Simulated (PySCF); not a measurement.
Gas-phase reaction: CH₃SiH₂ + 3 CH₃ = SiH₄ + C₄H₁₀ (n-butane)

Method: PySCF energies (xtb for GFN2) plus ideal-gas RRHO corrections (1 bar). † marks an energy on the PBE0/def2-TZVP geometry and frequencies; other levels use their own. Open shells (unrestricted): CH₃SiH₂ (multiplicity 2), CH₃ (multiplicity 2); the rest are closed-shell singlets. GFN2 has no spin-polarisation term. CH₃SiH₂: computed as isolated molecules; such fragments, hydroxides, amides, oligomers or adducts are transient or little studied in the gas.

PBE/def2-SVP gives ΔH°(298 K) = -695 kJ.

### Question
What do ωB97M-V/def2-TZVP†, r2SCAN/def2-TZVP†, GFN2-xTB give?

### Answer
ωB97M-V/def2-TZVP†: -688 kJ; r2SCAN/def2-TZVP†: -606 kJ; GFN2-xTB: -995 kJ. For scale, ΔH°(298 K) is -695 kJ at this level, -688 kJ at ωB97M-V/def2-TZVP†, and runs from -995 to -439 kJ over the 18 levels computed († marks an energy on the PBE0/def2-TZVP geometry).
